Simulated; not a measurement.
Input (BHLYP/def2-TZVPD):

Input for the program:
```yaml
crystal:
  periodic: [false, false, false]
  atoms:
    - {symbol: Sc, position_ang: [-0.00000000, -0.00000000, -1.86939877]}
    - {symbol: I, position_ang: [0.00000000, 0.00000000, 0.74070517]}
basis:
  gaussian:
    orbitals: def2-TZVPD
hamiltonian:
  xc: {name: BHLYP}
total_charge: 1
magnetization: {spin_polarized: true, initial_magnetization: 1}
```

Output:

```
Functional definition: BHLYP
integrals: 0.05 GiB planned
1094 factors; their error is unknown
mean field: 0.51 GiB planned
mean field evaluation 1: about -28788.0881 eV, gradient 2.3e1 eV
mean field evaluation 2: about -28726.2458 eV, gradient 1.2e2 eV
mean field evaluation 4: about -28792.0945 eV, gradient 4.5e0 eV
mean field evaluation 8: about -28792.4251 eV, gradient 2.0e-1 eV
mean field evaluation 16: about -28793.0124 eV, gradient 1.8e-3 eV
mean field evaluation 32: about -28793.2935 eV, gradient 5.2e-5 eV
mean field -28793.29354684 eV, -1058.1340210510 hartree, gradient 9.7e-6 eV, S^2 0.751956; 2 other end points of the search recorded, 0 dependent functions left out
reference -28793.29367950 eV, -1058.1340259263 hartree; 23, 22 occupied and 84, 85 virtual orbitals, 1094 factors
Total energy: -28793.29367950 eV, -1058.1340259263 hartree
```

This state (charge 1, doublet) is run at the relaxed geometry of the species with charge 0 and multiplicity 1.
